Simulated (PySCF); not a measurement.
Gas-phase reaction: SiCl3NH2 + 4 Si → SiN + SiH2 + 3 SiCl

Method: PySCF energies plus ideal-gas RRHO corrections (1 bar). † marks an energy on the PBE0/def2-TZVP geometry and frequencies; other levels use their own. 6-31G* has spherical d functions here. Open shells (unrestricted): Si (multiplicity 3), SiN (multiplicity 2), SiCl (multiplicity 2); the rest are closed-shell singlets. Spin-orbit splitting is ignored; it lowers the true energy and changes the entropy of Si, SiCl. B3LYP is the form with VWN-RPA correlation. SiCl3NH2: computed as isolated molecules; such fragments, hydroxides, amides, oligomers or adducts are transient or little studied in the gas.

ωB97M-V/def2-TZVP† gives ΔH°(298 K) = -35 kJ.

### Question
What do BLYP/def2-TZVP†, PBE/def2-TZVP†, B3LYP/6-31G* give?

### Answer
BLYP/def2-TZVP†: -141 kJ; PBE/def2-TZVP†: -81 kJ; B3LYP/6-31G*: -61 kJ. For scale, ΔH°(298 K) is -35 kJ at this level, -16 kJ at ωB97X-V/def2-TZVP†, and runs from -448 to 18 kJ over the 13 levels computed.
